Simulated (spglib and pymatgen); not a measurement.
Input:

```yaml
crystal:
  lattice:
    - [9.81215, 0.00000, 0.00000]
    - [-4.90607, 8.49757, 0.00000]
    - [0.00000, 0.00000, 6.94584]
  atoms:
    - { symbol: La, position: [0.73337, 0.00000, 0.75000] }
    - { symbol: La, position: [0.26663, 0.00000, 0.25000] }
    - { symbol: La, position: [0.73337, 0.73337, 0.25000] }
    - { symbol: La, position: [0.26663, 0.26663, 0.75000] }
    - { symbol: La, position: [0.00000, 0.73337, 0.75000] }
    - { symbol: La, position: [0.00000, 0.26663, 0.25000] }
    - { symbol: La, position: [0.66667, 0.33333, 0.00000] }
    - { symbol: La, position: [0.33333, 0.66667, 0.00000] }
    - { symbol: La, position: [0.33333, 0.66667, 0.50000] }
    - { symbol: La, position: [0.66667, 0.33333, 0.50000] }
    - { symbol: In, position: [0.00000, 0.61054, 0.25000] }
    - { symbol: In, position: [0.00000, 0.38946, 0.75000] }
    - { symbol: In, position: [0.38946, 0.00000, 0.75000] }
    - { symbol: In, position: [0.61054, 0.00000, 0.25000] }
    - { symbol: In, position: [0.38946, 0.38946, 0.25000] }
    - { symbol: In, position: [0.61054, 0.61054, 0.75000] }
    - { symbol: Br, position: [0.00000, 0.00000, 0.00000] }
    - { symbol: Br, position: [0.00000, 0.00000, 0.50000] }
```

**Question.** Determine the space group and list the independent atoms.

**Answer.** Hexagonal, point group 6/mmm, Pearson symbol hP18; the primitive cell holds 18 atoms. Sites, in one of the equivalent choices of origin:

Space group P6₃/mcm (No. 193); a = b = 9.812 Å, c = 6.946 Å, α = β = 90.00°, γ = 120.00°

```
atom  site  symmetry       x       y       z
----  ----  --------  ------  ------  ------
La      6g       m2m  0.2666  0.2666  0.7500
La      4d       3.2  0.3333  0.6667  0.0000
In      6g       m2m  0.3895  0.3895  0.2500
Br      2b      -3.m  0.0000  0.0000  0.0000
```

Structure: Materials Project mp-631961, relaxed with DFT. By spglib and pymatgen, symprec 0.01 Å.
